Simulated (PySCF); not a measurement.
Gas-phase reaction: 2 GaCl3 + 6 F ⇌ 2 GaF3 + 3 Cl2

Method: PySCF energies (xtb for GFN2) plus ideal-gas RRHO corrections (1 bar). † marks an energy on the PBE0/def2-TZVP geometry and frequencies; other levels use their own. CCSD(T) freezes the core. Open shells (unrestricted): F (multiplicity 2, electronic degeneracy 6); the rest are closed-shell singlets. GFN2 has no spin-polarisation term. Spin-orbit splitting is ignored; it lowers the true energy and changes the entropy of F. B3LYP is the form with VWN-RPA correlation. Ga: all electrons, no relativistic terms. CCSD(T) isn't extrapolated to the basis-set limit; its ΔH°(298 K) is -1124.3 kJ in def2-SVP and -1282.9 kJ in def2-TZVPP. The harmonic model lacks anharmonicity and excited electronic states, which grow with temperature; levels with a mode under 35 cm⁻¹ are left out.

ΔH° and ΔS° at 298 K: B3LYP/def2-TZVP† -1337 kJ, -361 J/K; CCSD(T)/def2-TZVPP† -1283 kJ, -361 J/K; GFN2-xTB -1363 kJ, -337 J/K; HF/def2-TZVP† -503 kJ, -361 J/K; PBE/def2-SVP -1438 kJ, -357 J/K.

Task: With the heat capacities included, give log10 K (1 bar) at 800, 1200, 1400, 1800, 2000 K from B3LYP/def2-TZVP†, CCSD(T)/def2-TZVPP†, GFN2-xTB, HF/def2-TZVP†, PBE/def2-SVP.

Result: 
```tsv
T (K)	B3LYP/def2-TZVP†	CCSD(T)/def2-TZVPP†	GFN2-xTB	HF/def2-TZVP†	PBE/def2-SVP
800	67.8	64.3	70.9	13.4	74.7
1200	38.4	36.0	41.0	2.1	43.0
1400	29.9	27.9	32.4	-1.1	34.0
1800	18.6	17.1	21.0	-5.5	21.8
2000	14.7	13.3	17.0	-7.1	17.6
```
